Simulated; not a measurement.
# Decaying states in the gap of KLi2AlBr6, part 2 of 2

A new crystal, KLi2AlBr6: structure, gap and complex bands. It is built by putting Br for F, Li for Cs in the Cs2KAlF6 structure of space group Fm-3m, with the volume rescaled by atomic radii. The parent structure comes from the Materials Project.

r2SCAN DFT, plane waves, PAW files (the session's first sound run).

So far, gap on the k-mesh (eV): step 3 (the bulk crystal and its band edges, r2SCAN) 3.58; step 6 (LDA, cutoff 420 eV) 2.65.

The structure was built from a prototype and need not be the compound's stable phase.

## 7. Complex bands at another level, cutoff 420 eV

This step: LDA DFT, plane waves, PAW files; complex bands by layer matching along the plane's normal.

The complex bands at that level, over its own gap, at (0, 0) and (0.5, 0).

Contents of input.yaml:

```yaml
crystal:
  lattice:
    - [7.794007334, 0.0, 0.0]
    - [3.897003667, 6.749808349, 0.0]
    - [3.897003667, 2.249936116, 6.36378034]
  atoms:
    - { symbol: K, position: [0.5, 0.5, 0.5] }
    - { symbol: Li, position: [0.75, 0.75, 0.75] }
    - { symbol: Li, position: [0.25, 0.25, 0.25] }
    - { symbol: Al, position: [0.0, 0.0, 0.0] }
    - { symbol: Br, position: [0.7741473471, 0.2258526529, 0.2258526529] }
    - { symbol: Br, position: [0.2258526529, 0.2258526529, 0.7741473471] }
    - { symbol: Br, position: [0.2258526529, 0.7741473471, 0.7741473471] }
    - { symbol: Br, position: [0.2258526529, 0.7741473471, 0.2258526529] }
    - { symbol: Br, position: [0.7741473471, 0.2258526529, 0.7741473471] }
    - { symbol: Br, position: [0.7741473471, 0.7741473471, 0.2258526529] }
kpoints:
  mp_grid: { grid: [4, 4, 4] }
scf:
  occupations: { method: fixed }
hamiltonian:
  xc: lda
output:
  eigenvalues: true
  transmission:
    leads: [[0, 0]]
    kpoints: [[0.0, 0.0], [0.5, 0.0]]
    e_range: [-1.0, 3.65]
    de: 0.09
```

Launch:

```console
dft run input.yaml --threads 2 --pin off --max-ram 4096MiB --backend cpu --events-out ev --progress --plain --runs-dir out
```

Wall time 4.6 min (2 threads of Arm Neoverse V1, shared host); peak memory 2 GiB; 8.1 min of CPU time.

Numbers from this step:

* level to which the leads are filled: 1.325 eV from the Fermi level
* decay constant at the filling level, zone centre: 0.2630 Å⁻¹
* decay constant at the filling level, slowest listed point: 0.263 Å⁻¹

K parallel (0, 0); values up to 1.5 1/Å, a degenerate pair printed once or twice; energies at which all values exceed this have no row. Im kz of the slowest decaying states against energy, zero at the highest filled level on the SCF mesh:

| energy (eV) | decay 1 (Å⁻¹) | decay 2 (Å⁻¹) | decay 3 (Å⁻¹) | decay 4 (Å⁻¹) |
| --- | --- | --- | --- | --- |
| -1.00 | 0.333 | 0.387 | 0.389 | 0.617 |
| -0.82 | 0.163 | 0.301 | 0.342 | 0.620 |
| -0.64 | 0.164 | 0.216 | 0.621 | 0.766 |
| -0.46 | 0.122 | 0.188 | 0.226 | 0.286 |
| -0.28 | 0.0284 | 0.145 | 0.174 | 0.289 |
| -0.10 | 0.207 | 0.331 | 0.553 | 0.612 |
| -0.01 | 0.219 | 0.348 | 0.584 | 0.609 |
| 0.08 | 0.157 | 0.210 | 0.230 | 0.363 |
| 0.26 | 0.246 | 0.261 | 0.353 | 0.388 |
| 0.44 | 0.257 | 0.319 | 0.409 | 0.434 |
| 0.62 | 0.265 | 0.359 | 0.425 | 0.491 |
| 0.80 | 0.269 | 0.389 | 0.438 | 0.534 |
| 0.98 | 0.270 | 0.413 | 0.449 | 0.550 |
| 1.16 | 0.268 | 0.432 | 0.457 | 0.535 |
| 1.43 | 0.260 | 0.458 | 0.463 | 0.508 |
| 1.61 | 0.250 | 0.468 | 0.488 | 0.572 |
| 1.79 | 0.237 | 0.466 | 0.474 | 0.549 |
| 1.97 | 0.219 | 0.442 | 0.479 | 0.524 |
| 2.15 | 0.196 | 0.415 | 0.481 | 0.497 |
| 2.33 | 0.163 | 0.386 | 0.468 | 0.483 |
| 2.51 | 0.112 | 0.353 | 0.436 | 0.483 |
| 2.69 | 0.315 | 0.400 | 0.483 | 0.707 |
| 2.87 | 0.272 | 0.359 | 0.481 | 0.711 |
| 3.05 | 0.220 | 0.310 | 0.478 | 0.714 |
| 3.23 | 0.148 | 0.250 | 0.473 | 0.717 |
| 3.41 | 0.164 | 0.468 | 0.718 | 0.789 |
| 3.59 | 0.462 | 0.718 | 0.754 | 0.786 |

K parallel (0.5, 0); values up to 1.5 1/Å, a degenerate pair printed once or twice; energies at which all values exceed this have no row. Table of Im kz of the slowest decaying states by energy, zero at the highest filled level on the SCF mesh:

```
energy (eV)  decay 1 (Å⁻¹)  decay 2 (Å⁻¹)  decay 3 (Å⁻¹)  decay 4 (Å⁻¹)
    -1.0000         0.0759          0.238          0.309          0.315
    -0.7300          0.102          0.151          0.295          0.309
    -0.4600          0.157          0.184          0.184          0.333
    -0.2800         0.0492          0.226          0.247          0.300
    -0.0100          0.227          0.243          0.288          0.306
     0.2600          0.291          0.299          0.330          0.341
     0.5300          0.329          0.359          0.374          0.385
     0.7100          0.346          0.374          0.388          0.423
     0.9800          0.365          0.390          0.404          0.464
     1.2500          0.378          0.400          0.415          0.493
     1.5200          0.386          0.405          0.422          0.514
     1.7900          0.391          0.404          0.425          0.527
     1.9700          0.394          0.400          0.426          0.533
     2.2400          0.393          0.423          0.540          0.545
     2.5100          0.385          0.417          0.544          0.549
     2.7800          0.372          0.408          0.545          0.551
     2.9600          0.360          0.398          0.544          0.547
     3.2300          0.336          0.377          0.541          0.545
     3.5000          0.295          0.341          0.511          0.539
```

At the listed wavevectors the last open channel is at -0.01 eV and the next at +2.69 eV on the grid. At +1.34 eV, the grid energy nearest the filling level (the middle of the gap on the SCF mesh), the slowest state at the listed wavevectors decays with κ = 0.263 Å⁻¹, its amplitude falling by e over 3.8 Å; the first such run, plane (111), gave 0.315 Å⁻¹.

## 8. A repeat with changed settings

This step: r2SCAN DFT, plane waves, PAW files; complex bands by layer matching along the plane's normal; changed: scf.algorithm = "density_mixing", hamiltonian.pseudopotentials = {"kind": "paw", "source": "jth"}.

This run repeats an earlier one, its twin (the complex run, plane (111)), with three settings changed (scf.algorithm, hamiltonian.pseudopotentials.kind, hamiltonian.pseudopotentials.source; files written aside). It is meant to test whether the numerical route changes the result or only the time and how much rests on the atomic datasets. Where the input is shown as a difference, that is against the step before, not the twin.

Changes to input.yaml since step 7:

```diff
@@ -20,4 +20,6 @@
   occupations: { method: fixed }
+  algorithm: density_mixing
 hamiltonian:
-  xc: lda
+  xc: r2scan
+  pseudopotentials: { kind: paw, source: jth }
 output:
@@ -27,3 +29,3 @@
     kpoints: [[0.0, 0.0], [0.5, 0.0]]
-    e_range: [-1.0, 3.65]
-    de: 0.09
+    e_range: [-1.0, 4.58]
+    de: 0.11
```

The job ended after 0.59 s (2 threads; peak memory 0.31 GiB).

The run ended with an error.

The program's message: “Error: memory limit exceeded: the `transmission` phase of `transmission` needs 20.72 GiB against the run's memory maximum of 4.00 GiB; largest carriers: transmission 17.09 GiB, source scf tables 3.30 …”

## 9. The same cell, other settings

This step: r2SCAN DFT, plane waves, PAW files; complex bands by layer matching along the plane's normal; changed: output.transmission.e_range = [-5, 2], output.transmission.de = 0.05.

This run repeats an earlier one, its twin (the complex run, plane (111)), with two settings changed (output.transmission.e_range, output.transmission.de; files written aside). It is meant to test what the energy window and step decide. Where the input is shown as a difference, that is against the step before, not the twin.

Changes to input.yaml since step 8:

```diff
@@ -20,6 +20,4 @@
   occupations: { method: fixed }
-  algorithm: density_mixing
 hamiltonian:
   xc: r2scan
-  pseudopotentials: { kind: paw, source: jth }
 output:
@@ -29,3 +27,3 @@
     kpoints: [[0.0, 0.0], [0.5, 0.0]]
-    e_range: [-1.0, 4.58]
-    de: 0.11
+    e_range: [-5, 2]
+    de: 0.05
```

The job ended after 17 min (2 threads; peak memory 3.1 GiB; 30 min of CPU time).

Numbers from this step:

* free energy: -19263.1673 eV
* Fermi energy: 0.6436 eV
* gap on the k-mesh: 3.582 eV
* level to which the leads are filled: 1.791 eV from the Fermi level
* decay constant at the filling level, zone centre: 0.3139 Å⁻¹
* decay constant at the filling level, slowest listed point: 0.3139 Å⁻¹

K parallel (0, 0); values up to 1.5 1/Å, a degenerate pair printed once or twice; energies at which all values exceed this have no row. Im kz of the slowest decaying states against energy, zero at the highest filled level on the SCF mesh:

```csv
energy (eV),decay 1 (Å⁻¹),decay 2 (Å⁻¹),decay 3 (Å⁻¹),decay 4 (Å⁻¹)
-5.0000,0.877,1.09,1.30,1.33
-4.7500,0.151,0.838,1.06,1.27
-4.5000,0.247,0.796,1.03,1.23
-4.2500,0.284,0.751,0.992,1.20
-4.0000,0.293,0.696,0.705,0.952
-3.7500,0.279,0.613,0.672,0.910
-3.5000,0.227,0.522,0.623,0.863
-3.2500,0.389,0.565,0.811,1.05
-3.0000,0.133,0.494,0.752,1.01
-2.7500,0.316,0.339,0.402,0.683
-2.5000,0.265,0.347,0.404,0.459
-2.2500,0.443,0.517,0.835,0.857
-2.0000,0.0962,0.153,0.464,0.564
-1.7500,0.177,0.190,0.493,0.599
-1.5000,0.130,0.185,0.465,0.624
-1.2500,0.103,0.320,0.537,0.641
-1.0000,0.342,0.382,0.395,0.653
-0.7500,0.137,0.285,0.294,0.660
-0.5000,0.108,0.181,0.208,0.279
-0.2500,0.121,0.194,0.306,0.505
0.0000,0.0092,0.00926,0.240,0.361
0.2500,0.264,0.271,0.349,0.400
0.5000,0.291,0.343,0.429,0.458
0.7500,0.305,0.393,0.451,0.527
1.0000,0.314,0.428,0.468,0.577
1.2500,0.318,0.455,0.481,0.602
1.5000,0.319,0.478,0.488,0.584
1.7500,0.315,0.495,0.563,0.646
2.0000,0.308,0.503,0.539,0.619
```

K parallel (0.5, 0); values up to 1.5 1/Å, a degenerate pair printed once or twice; energies at which all values exceed this have no row. The Im kz of the slowest decaying states by energy, zero at the highest filled level on the SCF mesh:

| energy (eV) | decay 1 (Å⁻¹) | decay 2 (Å⁻¹) | decay 3 (Å⁻¹) | decay 4 (Å⁻¹) |
| --- | --- | --- | --- | --- |
| -5.000 | 0.304 | 0.656 | 0.906 | 0.939 |
| -4.500 | 0.430 | 0.609 | 0.844 | 0.862 |
| -4.000 | 0.412 | 0.592 | 0.765 | 0.797 |
| -3.500 | 0.251 | 0.517 | 0.650 | 0.679 |
| -3.000 | 0.242 | 0.352 | 0.509 | 0.593 |
| -2.500 | 0.179 | 0.230 | 0.431 | 0.460 |
| -2.000 | 0.103 | 0.160 | 0.523 | 0.676 |
| -1.500 | 0.126 | 0.171 | 0.203 | 0.394 |
| -1.000 | 0.0787 | 0.233 | 0.317 | 0.325 |
| -0.500 | 0.133 | 0.171 | 0.171 | 0.319 |
| 0.000 | 0.0636 | 0.238 | 0.253 | 0.301 |
| 0.500 | 0.341 | 0.374 | 0.385 | 0.389 |
| 1.000 | 0.389 | 0.414 | 0.428 | 0.477 |
| 1.500 | 0.414 | 0.436 | 0.451 | 0.528 |
| 2.000 | 0.427 | 0.444 | 0.461 | 0.555 |

The least decay constant is 0.314 Å⁻¹ against 0.315 Å⁻¹ in the twin: no change within 1 %, at 2.3 times the CPU time.

## 10. Outcome

* band gap: 3.58 eV
* least decay constant at mid-gap, normal to (111): 0.315 Å⁻¹
* least decay constant on a mesh, normal to (111): 0.314 Å⁻¹
* least decay constant, LDA: 0.263 Å⁻¹

In words: With r2SCAN, the slowest decay at the wavevectors tried is κ = 0.315 Å⁻¹, normal to (111). Through such a film the transmission near mid-gap falls as exp(−2κd), a factor of ten every 3.7 Å. A free electron under a barrier of half the gap would need a mass of 0.21 mₑ to decay at this rate. With LDA the gap goes from 3.58 to 2.65 eV and the decay constant, over the first 2 listed wavevectors, from 0.315 to 0.263 Å⁻¹. The compound is made up by substitution; its stability against other phases and against distortions of the cell's symmetry was not tested. r2SCAN still narrows gaps, if less than LDA and GGA do, so real decay constants are likely larger.

[Logs are printed without paths, hosts, clocks, repeated set-up lines and the standing remarks that a program may print on its own settings, such as how far it seeks lower states.]

[Hosts, paths, dates, database ids (printed as entryN), source tags and the programs' standing remarks are cut or masked in the printed files.]

[New means built here by substitution; the compound itself may be known and measured.]
